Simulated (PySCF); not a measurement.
Gas-phase reaction: 6 CH3Cl ⇌ 3 CH2Cl2 + C3H8 + 4 H

Computed with PySCF and rigid-rotor harmonic-oscillator thermochemistry at 1 bar. The comparison is the NASA 1993 polynomial table, which mixes measured and estimated data. † marks an energy on the PBE0/def2-TZVP geometry and frequencies. MP2 freezes the core. Open shells (unrestricted): H (multiplicity 2); the rest are closed-shell singlets. MP2 isn't extrapolated to the basis-set limit.

Levels: a) PBE/def2-TZVP†; b) M06-2X/def2-TZVP†; c) HF/def2-TZVP†; d) MP2/def2-SVP†.

Question: Order the levels by the distance of their ΔH°(298 K) from the table for this reaction, closest first.

Answer: b (-7 kJ), a (-41 kJ), d (-107 kJ), c (-149 kJ)

The table gives 973 kJ. The order holds for this reaction alone, and for the 1993 entries, some of which have been revised since.
